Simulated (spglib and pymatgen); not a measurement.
```
CELL_PARAMETERS angstrom
     -1.97593     1.97593     4.74252
      1.97593    -1.97593     4.74252
      1.97593     1.97593    -4.74252
ATOMIC_POSITIONS crystal
  Tb 0.00000 0.00000 0.00000
  Si 0.62790 0.62790 0.00000
  Si 0.37210 0.37210 0.00000
  Ni 0.25000 0.75000 0.50000
  Ni 0.75000 0.25000 0.50000
```

Task: Give the reciprocal lattice vectors (with 2π) and the volume of the Brillouin zone.

Result: rows in 1/Å:
```
0.0000  1.5899  0.6624
1.5899  0.0000  0.6624
1.5899  1.5899  0.0000
```

Zone volume 3.349 Å⁻³.

Task: Reduce the Γ-centred 16×16×16 Monkhorst–Pack mesh by symmetry and time reversal: how many points are left?

Result: 349 of 4096.

Structure: Materials Project mp-4466, relaxed with DFT. (spglib and pymatgen; tolerance 0.01 Å.)
